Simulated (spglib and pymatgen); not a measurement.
Space group Fm-3m (No. 225); a = b = c = 11.594 Å, α = β = γ = 90.00°

```tsv
atom	site	symmetry	x	y	z
Cs	8c	-43m	0.2500	0.2500	0.2500
Rb	4b	m-3m	0.5000	0.5000	0.5000
Tb	4a	m-3m	0.0000	0.0000	0.0000
Cl	24e	4m.m	0.0000	0.0000	0.2289
```

### Question
List all atoms of the conventional cell.

### Answer
40 atoms, in fractional coordinates:

```
atom       x       y       z
----  ------  ------  ------
Cs    0.2500  0.2500  0.2500
Cs    0.2500  0.2500  0.7500
Cs    0.2500  0.7500  0.2500
Cs    0.2500  0.7500  0.7500
Cs    0.7500  0.2500  0.2500
Cs    0.7500  0.2500  0.7500
Cs    0.7500  0.7500  0.2500
Cs    0.7500  0.7500  0.7500
Rb    0.0000  0.0000  0.5000
Rb    0.0000  0.5000  0.0000
Rb    0.5000  0.0000  0.0000
Rb    0.5000  0.5000  0.5000
Tb    0.0000  0.0000  0.0000
Tb    0.0000  0.5000  0.5000
Tb    0.5000  0.0000  0.5000
Tb    0.5000  0.5000  0.0000
Cl    0.0000  0.0000  0.2289
Cl    0.0000  0.0000  0.7711
Cl    0.0000  0.2289  0.0000
Cl    0.0000  0.2711  0.5000
Cl    0.0000  0.5000  0.2711
Cl    0.0000  0.5000  0.7289
Cl    0.0000  0.7289  0.5000
Cl    0.0000  0.7711  0.0000
Cl    0.2289  0.0000  0.0000
Cl    0.2289  0.5000  0.5000
Cl    0.2711  0.0000  0.5000
Cl    0.2711  0.5000  0.0000
Cl    0.5000  0.0000  0.2711
Cl    0.5000  0.0000  0.7289
Cl    0.5000  0.2289  0.5000
Cl    0.5000  0.2711  0.0000
Cl    0.5000  0.5000  0.2289
Cl    0.5000  0.5000  0.7711
Cl    0.5000  0.7289  0.0000
Cl    0.5000  0.7711  0.5000
Cl    0.7289  0.0000  0.5000
Cl    0.7289  0.5000  0.0000
Cl    0.7711  0.0000  0.0000
Cl    0.7711  0.5000  0.5000
```

Coordinates from mp-1112115 of the Materials Project (computed, not measured). (spglib and pymatgen; tolerance 0.01 Å.)
